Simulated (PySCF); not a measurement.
Constitutional and geometric isomers with formula C2H5B. Gas-phase values, no solvent. One relaxed conformer stands for each flexible species; it need not be the lowest. Strings in code marks are SMILES.

The numbers are results of PBE-D3(BJ)/def2-TZVP // B3LYP-D3(BJ)/def2-TZVP (PySCF), not measurements. Delta-SCF ions had no search for a lower state. Excitations are Tamm–Dancoff values on a coarser integration grid. The basis has no diffuse functions, so Rydberg states are missing or too high.

| species | brightest of the four lowest singlets (TDA) (eV) | T1 excitation (TDA) (eV) | vertical ionisation energy (Delta-SCF) (eV) | LUMO (eV) | HOMO–LUMO gap (eV) |
|---|---|---|---|---|---|
| `[H]/B=C/C` | 6.64 | (withheld) | 8.62 | -2.37 | 2.83 |
| `C=BC` | 6.87 | 3.01 | 8.56 | -1.68 | (withheld) |
| `BC=C` | 6.12 | 3.59 | – | (withheld) | 4.37 |
| `B1CC1` | – | 3.32 | (withheld) | -2.31 | 3.83 |

### Question
Some entries are withheld; supply them.

### Answer

- `[H]/B=C/C`, T1 excitation (TDA) (eV): 2.39
- `C=BC`, HOMO–LUMO gap (eV): 3.40
- `BC=C`, LUMO (eV): -3.10
- `B1CC1`, vertical ionisation energy (Delta-SCF) (eV): 9.78
